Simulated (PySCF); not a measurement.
Gas-phase reaction: TaCl5 + O = TaOCl3 + Cl2

Computed with PySCF (xtb for GFN2) and rigid-rotor harmonic-oscillator thermochemistry at 1 bar. † marks an energy on the PBE0/def2-TZVP geometry and frequencies; other levels use their own. CCSD(T) freezes the core. Open shells (unrestricted): O (multiplicity 3, electronic degeneracy 9); the rest are closed-shell singlets. GFN2 has no spin-polarisation term. Spin-orbit splitting is ignored; it lowers the true energy and changes the entropy of O. B3LYP is the form with VWN-RPA correlation. Ta: scalar-relativistic def2 core potential, no spin-orbit coupling. CCSD(T) isn't extrapolated to the basis-set limit. The harmonic model lacks anharmonicity and excited electronic states, which grow with temperature; levels with a mode under 35 cm⁻¹ are left out. Soft modes under 120 cm⁻¹ make the harmonic entropy rough for TaCl5, TaOCl3.

ΔH° and ΔS° at 298 K: B3LYP/def2-TZVP† -262 kJ, 17 J/K; CCSD(T)/def2-SVP† -202 kJ, 17 J/K; GFN2-xTB -449 kJ, 11 J/K; M06-2X/def2-TZVP† -250 kJ, 17 J/K; PBE/def2-SVP -267 kJ, 19 J/K; PBE0/def2-SVP† -210 kJ, 17 J/K.

Task: With the heat capacities included, give log10 K (1 bar) at 500, 600, 800, 1000, 1600 K from B3LYP/def2-TZVP†, CCSD(T)/def2-SVP†, GFN2-xTB, M06-2X/def2-TZVP†, PBE/def2-SVP, PBE0/def2-SVP†.

Result: 
| T (K) | B3LYP/def2-TZVP† | CCSD(T)/def2-SVP† | GFN2-xTB | M06-2X/def2-TZVP† | PBE/def2-SVP | PBE0/def2-SVP† |
|---|---|---|---|---|---|---|
| 500 | 28.2 | 21.9 | 47.4 | 26.9 | 28.8 | 22.8 |
| 600 | 23.5 | 18.3 | 39.5 | 22.5 | 24.1 | 19.0 |
| 800 | 17.7 | 13.8 | 29.6 | 16.9 | 18.2 | 14.3 |
| 1000 | 14.2 | 11.1 | 23.7 | 13.6 | 14.6 | 11.5 |
| 1600 | 8.9 | 6.9 | 14.7 | 8.5 | 9.2 | 7.2 |
